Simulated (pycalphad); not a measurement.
Computed with pycalphad from the COST 507 light-alloy database (1999), at 1 atm. The data set is of 1999 and partly superseded. Amounts are mole fractions of atoms. Kinetics are ignored, which matters at the lower temperatures.

### Question
Give the equilibrium state of Ti-68.85Ta (wt.%) at 1977 °C.

### Answer
```
T = 2250.00 K, P = 101325 Pa, N = 1 mol of atoms
G = -163811 J/mol, H = 71960 J/mol, S = 104.79 J/(mol K)  (SER reference)
chemical potentials (J/mol): Ti -156481, Ta -176345
phase             fraction      x(Ti)      x(Ta)
BCC_A2              0.7163     0.5917     0.4083
LIQUID              0.2837     0.7302     0.2698
```

### Question
Give the equilibrium state of Ti-68.85Ta (wt.%) at 427 °C.

### Answer
hcp, fraction 0.558, with 7.1 Ta wt.%; bcc, fraction 0.442, with 94.2 Ta wt.%.

BCC_A2 is bcc.
